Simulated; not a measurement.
Input for C8H8, SMILES C=c1ccc(=C)cc1, PBE-D3(BJ)/def2-SVP.

Input for the program:
```yaml
crystal:
  periodic: [false, false, false]
  atoms:
    - {symbol: C, position_ang: [0.00000000, 0.00000000, -2.80556042]}
    - {symbol: C, position_ang: [0.00000000, 0.00000000, -1.44920808]}
    - {symbol: C, position_ang: [0.00000000, 1.24054324, -0.67577139]}
    - {symbol: C, position_ang: [0.00000000, 1.24054323, 0.67577140]}
    - {symbol: C, position_ang: [0.00000000, -0.00000000, 1.44920808]}
    - {symbol: C, position_ang: [0.00000000, -0.00000000, 2.80556042]}
    - {symbol: C, position_ang: [0.00000000, -1.24054324, 0.67577139]}
    - {symbol: C, position_ang: [0.00000000, -1.24054323, -0.67577140]}
    - {symbol: H, position_ang: [0.00000000, 0.93409886, -3.37249618]}
    - {symbol: H, position_ang: [0.00000000, -0.93409886, -3.37249618]}
    - {symbol: H, position_ang: [0.00000000, 2.18436610, -1.22760019]}
    - {symbol: H, position_ang: [0.00000000, 2.18436610, 1.22760019]}
    - {symbol: H, position_ang: [0.00000000, -0.93409886, 3.37249618]}
    - {symbol: H, position_ang: [0.00000000, 0.93409886, 3.37249618]}
    - {symbol: H, position_ang: [0.00000000, -2.18436610, 1.22760019]}
    - {symbol: H, position_ang: [0.00000000, -2.18436610, -1.22760019]}
basis:
  gaussian:
    orbitals: def2-SVP
hamiltonian:
  xc: pbe
  dispersion: d3bj
relax: {f_tol: 0.002, max_steps: 200}
```

It prints:

```
WARN dft: RAYON_NUM_THREADS=2 ignored (pool sized by the plan → 2); use --threads N
Functional definition: PBE
integrals: 0.11 GiB planned
1728 factors; their error is unknown
mean field: 0.60 GiB planned
mean field evaluation 1: about -8395.0195 eV, gradient 6.6e1 eV
mean field evaluation 2: about -8386.6676 eV, gradient 8.7e1 eV
mean field evaluation 4: about -8407.7932 eV, gradient 9.0e0 eV
mean field evaluation 8: about -8407.9069 eV, gradient 4.4e-1 eV
mean field evaluation 16: about -8407.9073 eV, gradient 3.9e-4 eV
mean field -8407.90733241 eV, -308.9848953816 hartree, gradient 5.1e-6 eV, S^2 0.000000; 0 other end points of the search recorded, 0 dependent functions left out
the calculation of the forces begins
reference -8407.90736671 eV, -308.9848966423 hartree; 28, 28 occupied and 124, 124 virtual orbitals, 1728 factors
relax step   1: F+E_penalty+E_count = -8408.34919884 eV  Δ(F+E_penalty+E_count) = +0.000e0 eV  max|allowed force component| = 5.441e-1 eV/Å  Δτ_max = 0.0000 Å  (33 SCF iters, accepted)
these checks for a lower state are left out or cut short: starts, cluster_reference, orbital_swaps, neighbouring_geometries, increment
integrals: 0.11 GiB planned
1728 factors; their error is unknown
mean field: 0.60 GiB planned
mean field -8407.92954835 eV, -308.9857118025 hartree, gradient 9.0e-6 eV, S^2 0.000000; 0 other end points of the search recorded, 0 dependent functions left out
the calculation of the forces begins
reference -8407.92958286 eV, -308.9857130709 hartree; 28, 28 occupied and 124, 124 virtual orbitals, 1728 factors
relax step   2: F+E_penalty+E_count = -8408.36998672 eV  Δ(F+E_penalty+E_count) = -2.079e-2 eV  max|allowed force component| = 2.187e-1 eV/Å  Δτ_max = 0.0166 Å  (35 SCF iters, accepted)
these checks for a lower state are left out or cut short: starts, cluster_reference, orbital_swaps, neighbouring_geometries, increment
integrals: 0.11 GiB planned
1728 factors; their error is unknown
mean field: 0.60 GiB planned
mean field evaluation 32: about -8407.9317 eV, gradient 3.1e-4 eV
mean field -8407.93174716 eV, -308.9857926074 hartree, gradient 9.0e-6 eV, S^2 0.000000; 0 other end points of the search recorded, 0 dependent functions left out
the calculation of the forces begins
reference -8407.93178174 eV, -308.9857938781 hartree; 28, 28 occupied and 124, 124 virtual orbitals, 1728 factors
relax step   3: F+E_penalty+E_count = -8408.37181093 eV  Δ(F+E_penalty+E_count) = -1.824e-3 eV  max|allowed force component| = 3.495e-2 eV/Å  Δτ_max = 0.0043 Å  (36 SCF iters, accepted)
these checks for a lower state are left out or cut short: starts, cluster_reference, orbital_swaps, neighbouring_geometries, increment
integrals: 0.11 GiB planned
1728 factors; their error is unknown
mean field: 0.59 GiB planned
mean field -8407.93167809 eV, -308.9857900691 hartree, gradient 1.9e-5 eV, S^2 0.000000; 0 other end points of the search recorded, 0 dependent functions left out
the calculation of the forces begins
reference -8407.93171266 eV, -308.9857913395 hartree; 28, 28 occupied and 124, 124 virtual orbitals, 1728 factors
relax step   4: F+E_penalty+E_count = -8408.37182724 eV  Δ(F+E_penalty+E_count) = -1.631e-5 eV  max|allowed force component| = 1.315e-2 eV/Å  Δτ_max = 0.0017 Å  (36 SCF iters, accepted)
these checks for a lower state are left out or cut short: starts, cluster_reference, orbital_swaps, neighbouring_geometries, increment
integrals: 0.11 GiB planned
1728 factors; their error is unknown
mean field: 0.59 GiB planned
mean field -8407.93175121 eV, -308.9857927562 hartree, gradient 1.6e-5 eV, S^2 0.000000; 0 other end points of the search recorded, 0 dependent functions left out
the calculation of the forces begins
reference -8407.93178579 eV, -308.9857940269 hartree; 28, 28 occupied and 124, 124 virtual orbitals, 1728 factors
relax step   5: F+E_penalty+E_count = -8408.37184679 eV  Δ(F+E_penalty+E_count) = -1.955e-5 eV  max|allowed force component| = 2.579e-3 eV/Å  Δτ_max = 0.0010 Å  (37 SCF iters, accepted)
these checks for a lower state are left out or cut short: starts, cluster_reference, orbital_swaps, neighbouring_geometries, increment
integrals: 0.11 GiB planned
1728 factors; their error is unknown
mean field: 0.59 GiB planned
mean field -8407.93174786 eV, -308.9857926331 hartree, gradient 1.6e-5 eV, S^2 0.000000; 0 other end points of the search recorded, 0 dependent functions left out
the calculation of the forces begins
reference -8407.93178244 eV, -308.9857939037 hartree; 28, 28 occupied and 124, 124 virtual orbitals, 1728 factors
relax step   6: F+E_penalty+E_count = -8408.37184730 eV  Δ(F+E_penalty+E_count) = -5.095e-7 eV  max|allowed force component| = 2.079e-4 eV/Å  Δτ_max = 0.0001 Å  (37 SCF iters, accepted)
integrals: 0.11 GiB planned
1728 factors; their error is unknown
mean field: 0.59 GiB planned
mean field evaluation 64: about -8407.9318 eV, gradient 3.0e-4 eV
mean field -8407.93174786 eV, -308.9857926331 hartree, gradient 1.6e-5 eV, S^2 0.000000; 1 other end points of the search recorded, 0 dependent functions left out
the calculation of the forces begins
reference -8407.93178244 eV, -308.9857939037 hartree; 28, 28 occupied and 124, 124 virtual orbitals, 1728 factors
Total energy: -8408.37188188 eV, -309.0019672598 hartree
Atom 0 at     0.000000     0.000000    -2.821596 Å, force    -0.000000     0.000000    -0.000208 eV/Å
Atom 1 at    -0.000000    -0.000000    -1.452964 Å, force     0.000000     0.000000    -0.000024 eV/Å
Atom 2 at    -0.000000     1.240691    -0.681253 Å, force     0.000000    -0.000050     0.000015 eV/Å
Atom 3 at    -0.000000     1.240691     0.681253 Å, force    -0.000000    -0.000050    -0.000015 eV/Å
Atom 4 at    -0.000000     0.000000     1.452964 Å, force     0.000000    -0.000000     0.000024 eV/Å
Atom 5 at    -0.000000    -0.000000     2.821596 Å, force    -0.000000    -0.000000     0.000208 eV/Å
Atom 6 at    -0.000000    -1.240691     0.681253 Å, force     0.000000     0.000050    -0.000015 eV/Å
Atom 7 at    -0.000000    -1.240691    -0.681253 Å, force    -0.000000     0.000050     0.000015 eV/Å
Atom 8 at    -0.000000     0.941610    -3.391365 Å, force     0.000000    -0.000034     0.000157 eV/Å
Atom 9 at     0.000000    -0.941610    -3.391365 Å, force    -0.000000     0.000034     0.000157 eV/Å
Atom 10 at     0.000000     2.191979    -1.236538 Å, force     0.000000     0.000024    -0.000118 eV/Å
Atom 11 at     0.000000     2.191979     1.236538 Å, force    -0.000000     0.000024     0.000118 eV/Å
Atom 12 at     0.000000    -0.941610     3.391365 Å, force     0.000000     0.000034    -0.000157 eV/Å
Atom 13 at     0.000000     0.941610     3.391365 Å, force     0.000000    -0.000034    -0.000157 eV/Å
Atom 14 at    -0.000000    -2.191979     1.236538 Å, force     0.000000    -0.000024     0.000118 eV/Å
Atom 15 at     0.000000    -2.191979    -1.236538 Å, force     0.000000    -0.000024    -0.000118 eV/Å
Dipole moment:    -0.000000     0.000000     0.000000 e Å
```

The calculation finished and met its thresholds.
